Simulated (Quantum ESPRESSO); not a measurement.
# CsAsF6: field gradients at the nuclei

```yaml
crystal:
  lattice:
    - [3.85586, 2.22618, 2.62205]
    - [-3.85586, 2.22618, 2.62205]
    - [0.00000, -4.45236, 2.62205]
  atoms:
    - { symbol: Cs, position: [0.50000, 0.50000, 0.50000] }
    - { symbol: As, position: [0.00000, 0.00000, 0.00000] }
    - { symbol: F, position: [0.18959, 0.27548, 0.92234] }
    - { symbol: F, position: [0.81041, 0.72452, 0.07766] }
    - { symbol: F, position: [0.92234, 0.18959, 0.27548] }
    - { symbol: F, position: [0.07766, 0.81041, 0.72452] }
    - { symbol: F, position: [0.27548, 0.92234, 0.18959] }
    - { symbol: F, position: [0.72452, 0.07766, 0.81041] }
```
Geometry: a computed entry of the Materials Project; it was not checked against measured cells. It is CsAsF6 in R-3; whether this form has been observed was not checked. Stability against distortions was not tested. Forces on the atoms reach 0.43 eV/Å at this level.

Principal values are ordered |Vxx| ≤ |Vyy| ≤ |Vzz|, η = (Vxx − Vyy)/Vzz, and C_Q = eQVzz/h is given by its size. Cores are frozen. Against all-electron runs on small test molecules, this scheme's |Vzz| missed by −8 % on As, −6 to +4 % (−29 % in KF) on F. Cs had no test against all-electron runs. Spin–orbit coupling is left out, a limit on Cs. Static lattice: thermal averaging is not included.

Quadrupole moments taken as inputs (sizes, barn, from the tables of PySCF and pymatgen): ¹³³Cs 0.00343, ⁷⁵As 0.314.

**Question.** What do the calculations give at each independent site (field gradients by the PAW reconstruction of the field gradient on a scalar-relativistic PBE ground state (a modified build of Quantum ESPRESSO, JTH datasets), 22.5 Ha, k-mesh 5×5×5 through Γ)?

**Answer.** 
| site | site symmetry | Vzz (10²¹ V/m²) | η_Q | ∣C_Q∣ (MHz) |
|---|---|---|---|---|
| Cs (atom 1) | -3 | 1.40 | 0.00 | 0.12 (¹³³Cs) |
| As (atom 2) | -3 | -0.32 | 0.00 | 2.42 (⁷⁵As) |
| F (atoms 3, 4, 5, 6, 7, 8) | 1 | 19.84 | 0.05 | – |
